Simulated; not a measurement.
How a calculation on K₂LiGaCl₆ (P1, 10 atoms in the cell) responds to its settings

```
CELL_PARAMETERS angstrom
      0.00000     4.81105     4.81105
      4.81105     0.00000     4.81105
      4.81105     4.81105     0.00000
ATOMIC_POSITIONS crystal
  K  0.22562 0.26751 0.23945
  K  0.74556 0.75870 0.74261
  Li 0.50552 0.49654 0.49799
  Ga 0.99995 0.00208 0.99877
  Cl 0.73722 0.25978 0.24815
  Cl 0.24066 0.74358 0.76124
  Cl 0.26876 0.74172 0.24402
  Cl 0.72507 0.28118 0.76788
  Cl 0.26970 0.22629 0.73766
  Cl 0.78196 0.72262 0.26223
```

Base run A: the program with PBEsol, default PAW files made with PBE, self-consistent single point.

Its settings: kpoints.mp_grid.grid = 4 4 4; kpoints.mp_grid.shift = 0.5 0.5 0.5; hamiltonian.xc = pbesol; hamiltonian.pseudopotentials = {kind: paw} (the program's default PAW files); scf.occupations.method = gaussian; scf.occupations.width = 0.2 eV.

The starting cell was generated: these elements placed on a structure prototype, without a prior relaxation; it need not be a known phase or ordering of this composition. Its atoms were displaced at random. In the base run, forces exceed 1 eV/Å. The program's pressure includes its estimate of the finite-basis (Pulay) stress. The shifted mesh does not hold Γ, so a gap read on it misses any band edge there.

ΔF is the free energy per atom less that of run A. 

Run A gave: pressure (GPa) 0.27; largest force (eV/Å) 1.159; gap on the mesh (eV) 2.192; iterations 7.

Runs:
- B: scf.mixing.algorithm, scf.mixing.beta = broyden, 0.02
- C: scf.mixing.algorithm, scf.mixing.beta = broyden, 0.05
- D: scf.mixing.algorithm, scf.mixing.beta = broyden, 0.1
- E: scf.mixing.algorithm, scf.mixing.beta = broyden, 0.2
- F: scf.mixing.algorithm, scf.mixing.beta = broyden, 0.3
- G: scf.mixing.algorithm, scf.mixing.beta = broyden, 0.5
- H: scf.mixing.algorithm, scf.mixing.beta = broyden, 0.7
- I: scf.mixing.algorithm, scf.mixing.beta = broyden, 0.9
- J: scf.mixing.algorithm, scf.mixing.beta = broyden, 1

Question: Which runs reach the base run's state, and which is quickest in iterations?

Answer: Runs B, C, D, E, F, G, H, I, J reached the same state as A (within 1 meV/atom). The fewest iterations to that state were 7 (A, G, H, I); the most were 15.

```tsv
run	ΔF (meV/atom)	pressure (GPa)	largest force (eV/Å)	gap on the mesh (eV)	iterations
A	0.00	0.27	1.159	2.192	7
B	0.00	0.27	1.159	2.192	15
C	0.00	0.27	1.159	2.192	13
D	0.00	0.27	1.159	2.192	11
E	0.00	0.27	1.159	2.192	10
F	0.00	0.27	1.159	2.192	8
G	0.00	0.27	1.159	2.192	7
H	0.00	0.27	1.159	2.192	7
I	0.00	0.27	1.159	2.192	7
J	0.00	0.27	1.159	2.192	8
```

Keys are those of the program.
